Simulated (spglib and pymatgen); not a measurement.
**Sc$_{2}$Co in I4/mcm**

Space group I4/mcm (No. 140); a = b = 6.283 Å, c = 5.627 Å, α = β = γ = 90.00°

| atom | site | symmetry | x | y | z |
|---|---|---|---|---|---|
| Sc | 8h | m.2m | 0.3216 | 0.1784 | 0.0000 |
| Co | 4a | 422 | 0.0000 | 0.0000 | 0.2500 |

### Question
Describe the stacking of atomic layers parallel to (001) and the surface mesh of an ideal cut.

### Answer
Surface mesh 6.283 Å × 6.283 Å, angle 90.0°, area 39.47 Å². The stacking repeats (up to a lateral shift) every 2.814 Å. Layers (atoms within 0.1 Å grouped), per mesh:

```
layer  height (Å)  atoms  gap to next (Å)
-----  ----------  -----  ---------------
1            0.00    Co2             1.41
2            1.41    Sc4             1.41
```

Coordinates from mp-30562 of the Materials Project (computed, not measured). Worked out with spglib and pymatgen to 0.01 Å.
